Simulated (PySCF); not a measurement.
Gas-phase reaction: 6 H3SiNH2 + N2 + Cl2 = 4 SiH2(NH2)2 + 2 SiH3Cl

Energies from PySCF, thermal terms from the rigid-rotor harmonic-oscillator model, ideal gas at 1 bar. † marks an energy on the PBE0/def2-TZVP geometry and frequencies; other levels use their own. MP2 and CCSD(T) freeze the core. 6-31G* has spherical d functions here. All species are closed-shell singlets. No R ln 2 is added for the mirror-image form of SiH2(NH2)2. H3SiNH2, SiH2(NH2)2: computed as isolated molecules; such fragments, hydroxides, amides, oligomers or adducts are transient or little studied in the gas. MP2 isn't extrapolated to the basis-set limit; its ΔH°(298 K) is -530.4 kJ in def2-SVP and -607.2 kJ in def2-TZVPP. CCSD(T) isn't extrapolated to the basis-set limit; its ΔH°(298 K) is -491.7 kJ in def2-SVP and -569.3 kJ in def2-TZVPP. The harmonic model lacks anharmonicity and excited electronic states, which grow with temperature; levels with a mode under 35 cm⁻¹ are left out. Internal rotation in H3SiNH2, SiH2(NH2)2 is treated as a harmonic vibration of one conformer, which makes the entropy rough.

```tsv
level	ΔE electronic, kJ	ΔH°(298 K), kJ	ΔS°(298 K), J/K	ΔG°(600 K), kJ
CCSD(T)/def2-SVP†	-537	-492	-340	-289
CCSD(T)/def2-TZVPP†	-615	-569	-340	-367
HF/6-31G*	-553	-505	-346	-298
MP2/def2-SVP†	-576	-530	-340	-328
PBE0/def2-SVP†	-632	-587	-340	-384
PBE0/def2-TZVP	-648	-602	-340	-400
LDA/def2-TZVP†	-734	-689	-340	-486
```
ΔH° is lowest at LDA/def2-TZVP† and highest at CCSD(T)/def2-SVP†. No reference value is set beside these.
